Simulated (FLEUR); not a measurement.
# Collinear magnetic orders of FePt (Tetraferroplatinum) with FLEUR, part 2 of 3

Does FePt (Tetraferroplatinum) prefer parallel or opposed moments?

FLEUR MaX-R8.1; PBE; all-electron FLAPW, Dirac cores, scalar-relativistic bands.

So far, largest spin moment in the muffin-tin sphere (μB): step 2 (run 1 (ferro +)) 2.98; step 3 (order 2, typed as antiferro q=(0,1/2,0) +-) 2.95.

### 4. Run 3 (antiferro q=(0,0,1/2) +-)

Reversing part of the moments tests the sign of the couplings between them.

The cell is doubled to 4 atoms to hold this order. The mesh is halved along the doubled vector, so that both cells sample the same points. The k list default-1 (kpts.xml, not shown) is a Γ-centred 12×12×6 mesh.

File inp.xml:

```
<?xml version="1.0" encoding="UTF-8" standalone="no"?>
<fleurInput fleurInputVersion="0.39">
   <comment>
      FePt
   </comment>
   <calculationSetup>
      <cutoffs Kmax="3.6" Gmax="10.8" GmaxXC="10.8" numbands="0"/>
      <scfLoop itmax="90" minDistance="0.00002" maxIterBroyd="15" imix="Anderson" alpha="0.05" precondParam="0.0" spinf="2.0" sdNocoIR="T"/>
      <coreElectrons ctail="T" frcor="F" kcrel="0" coretail_lmax="0"/>
      <xcFunctional name="pbe" relativisticCorrections="F"/>
      <magnetism jspins="2"/>
      <soc l_soc="F" theta="0.0" phi="0.0" spav="F"/>
      <expertModes spex="0" secvar="F"/>
      <geometryOptimization l_f="F" forcealpha="1.0" forcemix="BFGS" epsdisp="0.00001" epsforce="0.00001"/>
      <ldaU l_linMix="F" mixParam="0.05" spinf="1.0"/>
   </calculationSetup>
   <cell>
      <bzIntegration valenceElectrons="64.0" mode="hist" fermiSmearingEnergy="0.00183747">
         <kPointListSelection listName="default-1"/>
         <xi:include xmlns:xi="http://www.w3.org/2001/XInclude" href="kpts.xml"> </xi:include>
      </bzIntegration>
      <xi:include xmlns:xi="http://www.w3.org/2001/XInclude" href="sym.xml"> </xi:include>
      <bulkLattice scale="1.0">
         <bravaisMatrix>
            <row-1>    5.1466691003480998     0.0000000000000000     0.0000000000000000</row-1>
            <row-2>    0.0000000000000000     5.1466691003480998     0.0000000000000000</row-2>
            <row-3>    0.0000000000000000     0.0000000000000000    14.0595623670240002</row-3>
         </bravaisMatrix>
      </bulkLattice>
   </cell>
   <atomSpecies>
      <species name="Iron (Fe) 2.800" element="Fe" atomicNumber="26">
         <mtSphere radius="2.47" gridPoints="817" logIncrement="0.015"/>
         <atomicCutoffs lmax="10" lnonsphr="8"/>
         <electronConfig flipSpins="F">
            <coreConfig>(1s1/2) (2s1/2) (2p1/2) (2p3/2)</coreConfig>
            <valenceConfig>(3s1/2) (3p1/2) (3p3/2) (4s1/2) (3d3/2) (3d5/2)</valenceConfig>
            <stateOccupation state="(3d3/2)" spinUp="1.4" spinDown="1.0"/>
            <stateOccupation state="(3d5/2)" spinUp="3.0" spinDown="0.6"/>
         </electronConfig>
         <energyParameters s="4" p="4" d="3" f="4"/>
         <lo type="SCLO" l="0" n="3" eDeriv="0"/>
         <lo type="SCLO" l="1" n="3" eDeriv="0"/>
      </species>
      <species name="Iron (Fe) -2.800" element="Fe" atomicNumber="26">
         <mtSphere radius="2.47" gridPoints="817" logIncrement="0.015"/>
         <atomicCutoffs lmax="10" lnonsphr="8"/>
         <electronConfig flipSpins="F">
            <coreConfig>(1s1/2) (2s1/2) (2p1/2) (2p3/2)</coreConfig>
            <valenceConfig>(3s1/2) (3p1/2) (3p3/2) (4s1/2) (3d3/2) (3d5/2)</valenceConfig>
            <stateOccupation state="(3d3/2)" spinUp="1.0" spinDown="1.4"/>
            <stateOccupation state="(3d5/2)" spinUp="0.6" spinDown="3.0"/>
         </electronConfig>
         <energyParameters s="4" p="4" d="3" f="4"/>
         <lo type="SCLO" l="0" n="3" eDeriv="0"/>
         <lo type="SCLO" l="1" n="3" eDeriv="0"/>
      </species>
      <species name="Platinum (Pt)" element="Pt" atomicNumber="78">
         <mtSphere radius="2.47" gridPoints="817" logIncrement="0.016"/>
         <atomicCutoffs lmax="10" lnonsphr="8"/>
         <electronConfig flipSpins="F">
            <coreConfig>(1s1/2) (2s1/2) (2p1/2) (2p3/2) (3s1/2) (3p1/2) (3p3/2) (4s1/2) (3d3/2) (3d5/2) (4p1/2) (4p3/2) (5s1/2) (4d3/2) (4d5/2) (4f5/2) (4f7/2)</coreConfig>
            <valenceConfig>(5p1/2) (5p3/2) (6s1/2) (5d3/2) (5d5/2)</valenceConfig>
            <stateOccupation state="(6s1/2)" spinUp="0.500000" spinDown="0.500000"/>
            <stateOccupation state="(5d3/2)" spinUp="1.800000" spinDown="1.800000"/>
            <stateOccupation state="(5d5/2)" spinUp="2.700000" spinDown="2.700000"/>
         </electronConfig>
         <energyParameters s="6" p="6" d="5" f="5"/>
         <lo type="SCLO" l="1" n="5" eDeriv="0"/>
      </species>
   </atomSpecies>
   <atomGroups>
      <atomGroup species="Iron (Fe) 2.800">
         <relPos label="                   1">.0000000000 .0000000000 .0000000000</relPos>
         <force calculate="T" relaxXYZ="TTT"/>
      </atomGroup>
      <atomGroup species="Iron (Fe) -2.800">
         <relPos label="                   2">.0000000000 .0000000000 1.000/2.000</relPos>
         <force calculate="T" relaxXYZ="TTT"/>
      </atomGroup>
      <atomGroup species="Platinum (Pt)">
         <relPos label="                   3">1.000/2.000 1.000/2.000 1.000/4.000</relPos>
         <relPos label="                   4">1.000/2.000 1.000/2.000 -1.000/4.000</relPos>
         <force calculate="T" relaxXYZ="TTT"/>
      </atomGroup>
   </atomGroups>
   <output dos="F" band="F" slice="F">
      <bandDOS minEnergy="-.5*Htr" maxEnergy="0.5*Htr" sigma="0.015" storeEVData="T"/>
      <plotting iplot="0" polar="F">
         <plot TwoD="T" vec1="  1.0  0.0  0.0" vec2="  0.0  1.0  0.0" vec3="  0.0  0.0  1.0" zero="  0.0  0.0  0.0" file="plot"/>
      </plotting>
      <moessbauerParams electricFieldGradient="F" isomerShift="F" coreHyperfine="F" valenceHyperfine="F"/>
   </output>
</fleurInput>
```

File crystal.txt:

```
FePt
&input film=F cartesian=F /
2.72350000000  0.00000000000  0.00000000000
0.00000000000  2.72350000000  0.00000000000
0.00000000000  0.00000000000  7.44000000000
1.8897261246
1.0 1.0 1.0

4
26 0.00000000000  0.00000000000  0.00000000000 : 2.800
26 0.00000000000  0.00000000000  0.50000000000 : -2.800
78 0.50000000000  0.50000000000  0.25000000000
78 0.50000000000  0.50000000000  0.75000000000

&kpt div1=12 div2=12 div3=6 gamma=T /
```

On the command line:

```bash
$ OMP_NUM_THREADS=1 inpgen -f crystal.txt > inpgen.log  # inp.xml is then edited as shown
$ OMP_NUM_THREADS=1 mpirun -n 4 fleur_MPI > fleur.log
```

Output:

```text
[banner, memory and clock lines left out]
Welcome to FLEUR        (www.flapw.de)
      MaX-Release 8.1          (www.max-centre.eu)

 ========== k-point set info ==========
 Selected k-point list: default-1
 k-point list type: mesh
 12 x 12 x 6
 Number of k points: 112

 [... set-up left out ...]
 Iteration:     1   Distance:      38.38985985 me/bohr^3
 Iteration:     2   Distance:      16.81959847 me/bohr^3
 Iteration:     3   Distance:      13.21407282 me/bohr^3
 Iteration:     4   Distance:       9.46140892 me/bohr^3
 Iteration:     5   Distance:       7.08334328 me/bohr^3
[...]
<sumOfEigenvalues value="   -24123.5422862757">
               <coreElectrons value="-24086.8201367439"/>
               <valenceElectrons value="-36.7221495318"/>
            </sumOfEigenvalues>
         [... left out ...]
            <freeEnergy value="-39439.0987488969"/>
            <extrapolationTo0K value="-39439.0982456574"/>
         </totalEnergy>
         <densityConvergence units="me/bohr^3">
            <chargeDensity spin="1" distance="0.0000090700"/>
            <chargeDensity spin="2" distance="0.0000100040"/>
            <overallChargeDensity distance="0.0000115049"/>
            <spinDensity distance="0.0000152422"/>
         </densityConvergence>
      </iteration>
```

Wall time 80 s (4 MPI ranks of Intel Xeon Platinum 8488C (Sapphire Rapids), shared host); peak memory 0.37 GiB; 5.3 min of CPU time.

Spin moment in the muffin-tin sphere by atom:

```csv
atom,spin moment in the muffin-tin sphere (μB)
Fe1,2.98
Fe2,-2.98
Pt3,0.00
Pt4,0.00
```

Read from the output:

| Property | Result |
| --- | --- |
| free energy | -1073192.5492 eV |
| program's band gap on this mesh (in a metal only a level spacing) | 6.16e-4 eV |
| magnetization | 0 μB |
| final state | antiferromagnetic |

It lies 1.42 meV a seeded atom over the first start, and its largest moment is 2.98 μB against 2.98 μB.

### 5. Run 4 (antiferro q=(0,1/2,1/2) +-)

Another pattern of signs weighs the neighbour shells otherwise.

The cell is doubled to 4 atoms to hold this order. The mesh is halved along the doubled vector, so that both cells sample the same points. The k list default-1 (kpts.xml, not shown) is a Γ-centred 12×6×12 mesh.

inp.xml, as its differences from that of step 4:

```diff
@@ -25,4 +25,4 @@
             <row-1>    5.1466691003480998     0.0000000000000000     0.0000000000000000</row-1>
-            <row-2>    0.0000000000000000     5.1466691003480998     0.0000000000000000</row-2>
-            <row-3>    0.0000000000000000     0.0000000000000000    14.0595623670240002</row-3>
+            <row-2>    0.0000000000000000    10.2933382006961995     0.0000000000000000</row-2>
+            <row-3>    0.0000000000000000     5.1466691003480998     7.0297811835120001</row-3>
          </bravaisMatrix>
@@ -77,3 +77,3 @@
       <atomGroup species="Iron (Fe) -2.800">
-         <relPos label="                   2">.0000000000 .0000000000 1.000/2.000</relPos>
+         <relPos label="                   2">.0000000000 1.000/2.000 .0000000000</relPos>
          <force calculate="T" relaxXYZ="TTT"/>
@@ -81,4 +81,4 @@
       <atomGroup species="Platinum (Pt)">
-         <relPos label="                   3">1.000/2.000 1.000/2.000 1.000/4.000</relPos>
-         <relPos label="                   4">1.000/2.000 1.000/2.000 -1.000/4.000</relPos>
+         <relPos label="                   3">1.000/2.000 .0000000000 1.000/2.000</relPos>
+         <relPos label="                   4">1.000/2.000 1.000/2.000 1.000/2.000</relPos>
          <force calculate="T" relaxXYZ="TTT"/>
```

File crystal.txt:

```
FePt
&input film=F cartesian=F /
2.72350000000  0.00000000000  0.00000000000
0.00000000000  5.44700000000  0.00000000000
0.00000000000  2.72350000000  3.72000000000
1.8897261246
1.0 1.0 1.0

4
26 0.00000000000  0.00000000000  0.00000000000 : 2.800
26 0.00000000000  0.50000000000  0.00000000000 : -2.800
78 0.50000000000  0.00000000000  0.50000000000
78 0.50000000000  0.50000000000  0.50000000000

&kpt div1=12 div2=6 div3=12 gamma=T /
```

Output:

```text
[banner, memory and clock lines left out]
Welcome to FLEUR        (www.flapw.de)
      MaX-Release 8.1          (www.max-centre.eu)

 ========== k-point set info ==========
 Selected k-point list: default-1
 k-point list type: mesh
 0 x 0 x 0
 Number of k points: 176

 [... set-up left out ...]
 Iteration:     1   Distance:      40.19630143 me/bohr^3
 Iteration:     2   Distance:      16.22556245 me/bohr^3
 Iteration:     3   Distance:      13.53851721 me/bohr^3
 Iteration:     4   Distance:       8.35229954 me/bohr^3
 Iteration:     5   Distance:       7.02651115 me/bohr^3
[...]
<sumOfEigenvalues value="   -24123.3185871593">
               <coreElectrons value="-24086.6228958237"/>
               <valenceElectrons value="-36.6956913356"/>
            </sumOfEigenvalues>
         [... left out ...]
            <freeEnergy value="-39439.0839673295"/>
            <extrapolationTo0K value="-39439.0832251338"/>
         </totalEnergy>
         <densityConvergence units="me/bohr^3">
            <chargeDensity spin="1" distance="0.0000068668"/>
            <chargeDensity spin="2" distance="0.0000066924"/>
            <overallChargeDensity distance="0.0000106013"/>
            <spinDensity distance="0.0000084555"/>
         </densityConvergence>
      </iteration>
```

Run time: 2.7 min. Hardware: 4 MPI ranks; peak memory 0.45 GiB; 11 min of CPU time.

Numbers from this step:

```yaml
free_energy: -1073192.1470 eV
program_s_band_gap_on_this_mesh_in_a_metal_only_a_level_spacing: 2.42e-4 eV
magnetization: 0 μB
final_state: antiferromagnetic
largest_moment: 2.957 μB
```

It lies 203 meV a seeded atom over the first start, and its largest moment is 2.96 μB against 2.98 μB.

### 6. Start 5: antiferro q=(1/2,1/2,0) +-

Reversing part of the moments tests the sign of the couplings between them.

This order needs a doubled cell of 4 atoms. The mesh is halved along the doubled vector, so that both cells sample the same points. The k list default-1 (kpts.xml, not shown) is a Γ-centred 6×12×12 mesh.

inp.xml, as its differences from that of step 5:

```diff
@@ -24,5 +24,5 @@
          <bravaisMatrix>
-            <row-1>    5.1466691003480998     0.0000000000000000     0.0000000000000000</row-1>
-            <row-2>    0.0000000000000000    10.2933382006961995     0.0000000000000000</row-2>
-            <row-3>    0.0000000000000000     5.1466691003480998     7.0297811835120001</row-3>
+            <row-1>   10.2933382006961995     0.0000000000000000     0.0000000000000000</row-1>
+            <row-2>    5.1466691003480998     5.1466691003480998     0.0000000000000000</row-2>
+            <row-3>    0.0000000000000000     0.0000000000000000     7.0297811835120001</row-3>
          </bravaisMatrix>
@@ -77,3 +77,3 @@
       <atomGroup species="Iron (Fe) -2.800">
-         <relPos label="                   2">.0000000000 1.000/2.000 .0000000000</relPos>
+         <relPos label="                   2">1.000/2.000 .0000000000 .0000000000</relPos>
          <force calculate="T" relaxXYZ="TTT"/>
@@ -81,3 +81,3 @@
       <atomGroup species="Platinum (Pt)">
-         <relPos label="                   3">1.000/2.000 .0000000000 1.000/2.000</relPos>
+         <relPos label="                   3">.0000000000 1.000/2.000 1.000/2.000</relPos>
          <relPos label="                   4">1.000/2.000 1.000/2.000 1.000/2.000</relPos>
```

File crystal.txt:

```
FePt
&input film=F cartesian=F /
5.44700000000  0.00000000000  0.00000000000
2.72350000000  2.72350000000  0.00000000000
0.00000000000  0.00000000000  3.72000000000
1.8897261246
1.0 1.0 1.0

4
26 0.00000000000  0.00000000000  0.00000000000 : 2.800
26 0.50000000000  0.00000000000  0.00000000000 : -2.800
78 0.00000000000  0.50000000000  0.50000000000
78 0.50000000000  0.50000000000  0.50000000000

&kpt div1=6 div2=12 div3=12 gamma=T /
```

Output:

```text
[banner, memory and clock lines left out]
Welcome to FLEUR        (www.flapw.de)
      MaX-Release 8.1          (www.max-centre.eu)

 ========== k-point set info ==========
 Selected k-point list: default-1
 k-point list type: mesh
 0 x 0 x 0
 Number of k points: 176

 [... set-up left out ...]
 Iteration:     1   Distance:      40.76992790 me/bohr^3
 Iteration:     2   Distance:      15.87568841 me/bohr^3
 Iteration:     3   Distance:      13.12418160 me/bohr^3
 Iteration:     4   Distance:       8.25075547 me/bohr^3
 Iteration:     5   Distance:       5.95213747 me/bohr^3
[...]
<sumOfEigenvalues value="   -24123.3638429648">
               <coreElectrons value="-24086.7218227812"/>
               <valenceElectrons value="-36.6420201836"/>
            </sumOfEigenvalues>
         [... left out ...]
            <freeEnergy value="-39439.0783930880"/>
            <extrapolationTo0K value="-39439.0774718295"/>
         </totalEnergy>
         <densityConvergence units="me/bohr^3">
            <chargeDensity spin="1" distance="0.0000112994"/>
            <chargeDensity spin="2" distance="0.0000075952"/>
            <overallChargeDensity distance="0.0000133727"/>
            <spinDensity distance="0.0000138527"/>
         </densityConvergence>
      </iteration>
```

Elapsed: 3.7 min, on 4 MPI ranks; peak memory 0.46 GiB.

Read from the output:

* free energy: -1073191.9953 eV
* program's band gap on this mesh (in a metal only a level spacing): 1.45e-6 eV
* magnetization: 0 μB
* final state: antiferromagnetic
* largest moment: 2.785 μB

It lies 278 meV a seeded atom over the first start, and its largest moment is 2.79 μB against 2.98 μB.

### 7. Run 6 (antiferro q=(1/2,1/2,1/2) +-)

Another pattern of signs weighs the neighbour shells otherwise.

This order needs a doubled cell of 4 atoms. The mesh is halved along the doubled vector, so that both cells sample the same points.

inp.xml, as its differences from that of step 6:

```diff
@@ -26,3 +26,3 @@
             <row-2>    5.1466691003480998     5.1466691003480998     0.0000000000000000</row-2>
-            <row-3>    0.0000000000000000     0.0000000000000000     7.0297811835120001</row-3>
+            <row-3>    5.1466691003480998     0.0000000000000000     7.0297811835120001</row-3>
          </bravaisMatrix>
@@ -81,4 +81,4 @@
       <atomGroup species="Platinum (Pt)">
-         <relPos label="                   3">.0000000000 1.000/2.000 1.000/2.000</relPos>
-         <relPos label="                   4">1.000/2.000 1.000/2.000 1.000/2.000</relPos>
+         <relPos label="                   3">-1.000/4.000 1.000/2.000 1.000/2.000</relPos>
+         <relPos label="                   4">1.000/4.000 1.000/2.000 1.000/2.000</relPos>
          <force calculate="T" relaxXYZ="TTT"/>
```

File crystal.txt:

```
FePt
&input film=F cartesian=F /
5.44700000000  0.00000000000  0.00000000000
2.72350000000  2.72350000000  0.00000000000
2.72350000000  0.00000000000  3.72000000000
1.8897261246
1.0 1.0 1.0

4
26 0.00000000000  0.00000000000  0.00000000000 : 2.800
26 0.50000000000  0.00000000000  0.00000000000 : -2.800
78 0.75000000000  0.50000000000  0.50000000000
78 0.25000000000  0.50000000000  0.50000000000

&kpt div1=6 div2=12 div3=12 gamma=T /
```

Output:

```text
[banner, memory and clock lines left out]
Welcome to FLEUR        (www.flapw.de)
      MaX-Release 8.1          (www.max-centre.eu)

 ========== k-point set info ==========
 Selected k-point list: default-1
 k-point list type: mesh
 6 x 12 x 12
 Number of k points: 172

 [... set-up left out ...]
 Iteration:     1   Distance:      39.03248952 me/bohr^3
 Iteration:     2   Distance:      15.79808016 me/bohr^3
 Iteration:     3   Distance:      13.14867843 me/bohr^3
 Iteration:     4   Distance:       7.82186773 me/bohr^3
 Iteration:     5   Distance:       6.81927001 me/bohr^3
[...]
<sumOfEigenvalues value="   -24123.5970530900">
               <coreElectrons value="-24086.7877159508"/>
               <valenceElectrons value="-36.8093371393"/>
            </sumOfEigenvalues>
         [... left out ...]
            <freeEnergy value="-39439.0947507166"/>
            <extrapolationTo0K value="-39439.0941588045"/>
         </totalEnergy>
         <densityConvergence units="me/bohr^3">
            <chargeDensity spin="1" distance="0.0000096881"/>
            <chargeDensity spin="2" distance="0.0000096882"/>
            <overallChargeDensity distance="0.0000136132"/>
            <spinDensity distance="0.0000137885"/>
         </densityConvergence>
      </iteration>
```

Run time: 2.7 min. Hardware: 4 MPI ranks; peak memory 0.39 GiB.

Read from the output:

```
free energy                                                       : -1073192.4405 eV
program's band gap on this mesh (in a metal only a level spacing) : 6.49e-8 eV
magnetization                                                     : 0 μB
final state                                                       : antiferromagnetic
largest moment                                                    : 2.967 μB
```

It lies 55.8 meV a seeded atom over the first start, and its largest moment is 2.97 μB against 2.98 μB.

[end of part 2 of 3]

[Logs and program files are shortened in this print: banners, set-up blocks, solver, clock and traceback lines can be left out without a mark of their own.]

[Logs are printed without paths, hosts, clocks, repeated set-up lines and the standing remarks that a program may print on its own settings, such as how far it seeks lower states.]

[Hosts, paths, dates, database ids (printed as entryN), source tags and the programs' standing remarks are cut or masked in the printed files.]

[Where a cell is said to come from a database of computed structures, the database is the Materials Project.]
